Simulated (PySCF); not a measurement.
Gas-phase reaction: GeH₂ + F₂ = GeH₂F₂

Energies from PySCF, thermal terms from the rigid-rotor harmonic-oscillator model, ideal gas at 1 bar. † marks an energy on the PBE0/def2-TZVP geometry and frequencies; other levels use their own. CCSD(T) freezes the core. 6-31G* has spherical d functions here. All species are closed-shell singlets. Ge: all electrons, no relativistic terms. GeH₂, GeH₂F₂: computed as isolated molecules; such fragments, hydroxides, amides, oligomers or adducts are transient or little studied in the gas. CCSD(T) isn't extrapolated to the basis-set limit.

```csv
level,"ΔH°(298 K), kJ"
BLYP/def2-TZVP†,-751
CCSD(T)/def2-SVP†,-793
CCSD(T)/def2-TZVPP†,-819
HF/6-31G*,___
M06-2X/def2-TZVP†,-855
PBE0/def2-QZVP†,___
PBE0/def2-SVP†,___
ωB97M-V/def2-TZVP†,-806
ωB97X-V/def2-TZVP†,___
```

Complete the blanks.


- HF/6-31G*, ΔH°(298 K), kJ: -823
- PBE0/def2-QZVP†, ΔH°(298 K), kJ: -813
- PBE0/def2-SVP†, ΔH°(298 K), kJ: -797
- ωB97X-V/def2-TZVP†, ΔH°(298 K), kJ: -820
